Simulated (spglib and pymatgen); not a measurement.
```
CELL_PARAMETERS angstrom
      8.51713    -3.92320     0.00000
      8.51713     3.92320     0.00000
     -7.42733     0.00000     8.77062
ATOMIC_POSITIONS crystal
  Al 0.67251 0.16025 0.96857
  Al 0.32749 0.83975 0.03143
  Al 0.83975 0.32749 0.53143
  Al 0.16025 0.67251 0.46857
  Ni 0.99622 0.00378 0.25000
  Ni 0.00378 0.99622 0.75000
  Cl 0.68543 0.62791 0.55494
  Cl 0.31457 0.37209 0.44506
  Cl 0.37209 0.31457 0.94506
  Cl 0.62791 0.68543 0.05494
  Cl 0.30662 0.85814 0.21836
  Cl 0.69338 0.14186 0.78164
  Cl 0.14186 0.69338 0.28164
  Cl 0.85814 0.30662 0.71836
  Cl 0.84952 0.28996 0.18905
  Cl 0.15048 0.71004 0.81095
  Cl 0.71004 0.15048 0.31095
  Cl 0.28996 0.84952 0.68905
  Cl 0.86785 0.83115 0.48499
  Cl 0.13215 0.16885 0.51501
  Cl 0.16885 0.13215 0.01501
  Cl 0.83115 0.86785 0.98499
```

Task: Compute the reciprocal basis b1, b2, b3 (a_i·b_j = 2π δ_ij).

Result: rows in 1/Å:
```
 0.3689  -0.8008   0.3124
 0.3689   0.8008   0.3124
 0.0000   0.0000   0.7164
```

Zone volume 0.4232 Å⁻³.

Task: Reduce the Γ-centred 8×8×6 Monkhorst–Pack mesh by symmetry and time reversal: how many points are left?

Result: 114 of 384.

The structure is the DFT-relaxed one (GGA, GGA+U or r2SCAN) of Materials Project entry mp-605912. Worked out with spglib and pymatgen to 0.01 Å.
